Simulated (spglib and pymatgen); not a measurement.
Total pair distribution g(r) of the ideal crystal, all pairs weighted alike, broadened by a Gaussian of σ = 0.08 Å:

```json
[
 {"r (Å)": "2.4", "g(r)": "0.00"},
 {"r (Å)": "2.5", "g(r)": "0.01"},
 {"r (Å)": "2.6", "g(r)": "0.29"},
 {"r (Å)": "2.7", "g(r)": "1.79"},
 {"r (Å)": "2.8", "g(r)": "2.34"},
 {"r (Å)": "2.9", "g(r)": "1.16"},
 {"r (Å)": "3.0", "g(r)": "2.00"},
 {"r (Å)": "3.1", "g(r)": "2.03"},
 {"r (Å)": "3.2", "g(r)": "2.51"},
 {"r (Å)": "3.3", "g(r)": "2.74"},
 {"r (Å)": "3.4", "g(r)": "2.00"},
 {"r (Å)": "3.5", "g(r)": "0.88"},
 {"r (Å)": "3.6", "g(r)": "1.20"},
 {"r (Å)": "3.7", "g(r)": "1.26"},
 {"r (Å)": "3.8", "g(r)": "0.53"},
 {"r (Å)": "3.9", "g(r)": "0.43"},
 {"r (Å)": "4.0", "g(r)": "0.14"},
 {"r (Å)": "4.1", "g(r)": "0.01"},
 {"r (Å)": "4.2", "g(r)": "0.00"},
 {"r (Å)": "4.3", "g(r)": "0.00"},
 {"r (Å)": "4.4", "g(r)": "0.08"},
 {"r (Å)": "4.5", "g(r)": "0.69"},
 {"r (Å)": "4.6", "g(r)": "2.81"},
 {"r (Å)": "4.7", "g(r)": "4.05"},
 {"r (Å)": "4.8", "g(r)": "1.65"},
 {"r (Å)": "4.9", "g(r)": "0.18"},
 {"r (Å)": "5.0", "g(r)": "0.00"},
 {"r (Å)": "5.1", "g(r)": "0.00"},
 {"r (Å)": "5.2", "g(r)": "0.01"},
 {"r (Å)": "5.3", "g(r)": "0.22"},
 {"r (Å)": "5.4", "g(r)": "0.73"},
 {"r (Å)": "5.5", "g(r)": "1.06"},
 {"r (Å)": "5.6", "g(r)": "1.90"},
 {"r (Å)": "5.7", "g(r)": "2.27"},
 {"r (Å)": "5.8", "g(r)": "1.33"},
 {"r (Å)": "5.9", "g(r)": "1.32"},
 {"r (Å)": "6.0", "g(r)": "1.50"}
]
```

To which candidate does the pair distribution belong?
(A) CeRhPb, P-62m (No. 189), a = b = 7.7239 Å, c = 4.0264 Å, α = β = 90.00°, γ = 120.00°
(B) PrCuPb, P6₃/mmc (No. 194), a = b = 4.6193 Å, c = 8.0725 Å, α = β = 90.00°, γ = 120.00°
(C) CeCuPb, P6₃mc (No. 186), a = b = 4.6615 Å, c = 7.7673 Å, α = β = 90.00°, γ = 120.00°
(D) HoCuPb, P6₃mc (No. 186), a = b = 4.5586 Å, c = 7.3391 Å, α = β = 90.00°, γ = 120.00°

C, CeCuPb, P6₃mc (No. 186), a = b = 4.6615 Å, c = 7.7673 Å, α = β = 90.00°, γ = 120.00°

Other candidates: CeRhPb, DFT-relaxed, Materials Project mp-1079682; HoCuPb, DFT-relaxed, Materials Project mp-16750; PrCuPb, DFT-relaxed, Materials Project mp-1018900.

The structure is the DFT-relaxed one (GGA, GGA+U or r2SCAN) of Materials Project entry mp-1096897. Analysis: spglib and pymatgen, 0.01 Å.
